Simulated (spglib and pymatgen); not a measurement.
# EuCdAu in Pnma

```cif
data_Au4Cd4Eu4
_chemical_formula_sum 'Eu4 Cd4 Au4'
_space_group_name_H-M_alt 'Pnma'
_space_group_IT_number 62
_space_group_name_Hall '-P 2ac 2n'
_cell_length_a 7.57390
_cell_length_b 4.42957
_cell_length_c 8.93647
_cell_angle_alpha 90.000
_cell_angle_beta 90.000
_cell_angle_gamma 90.000
loop_
_space_group_symop_operation_xyz
  'x, y, z'
  '-x, -y, -z'
  '-x+1/2, -y, z+1/2'
  'x+1/2, y, -z+1/2'
  'x+1/2, -y+1/2, -z+1/2'
  '-x+1/2, y+1/2, z+1/2'
  '-x, y+1/2, -z'
  'x, -y+1/2, z'
loop_
_atom_site_label
_atom_site_type_symbol
_atom_site_symmetry_multiplicity
_atom_site_Wyckoff_symbol
_atom_site_fract_x
_atom_site_fract_y
_atom_site_fract_z
_atom_site_occupancy
Eu1 Eu 4 c 0.04175 0.25000 0.18241 1
Cd1 Cd 4 c 0.14130 0.25000 0.56063 1
Au1 Au 4 c 0.24580 0.75000 0.37242 1
```

Question: Do the factor-group analysis of the Γ-point phonons.

Answer: Point group mmm, 12 atoms in the primitive cell, 36 modes. Γ = 6Ag + 3B1g + 6B2g + 3B3g + 3Au + 6B1u + 3B2u + 6B3u. Acoustic: B1u + B2u + B3u. IR active: 5B1u + 2B2u + 5B3u. Raman active: 6Ag + 3B1g + 6B2g + 3B3g. Silent: 3Au. (Labels as in phonopy's character tables, standard setting.)

Coordinates from mp-11084 of the Materials Project (computed, not measured). Worked out with spglib and pymatgen to 0.01 Å.
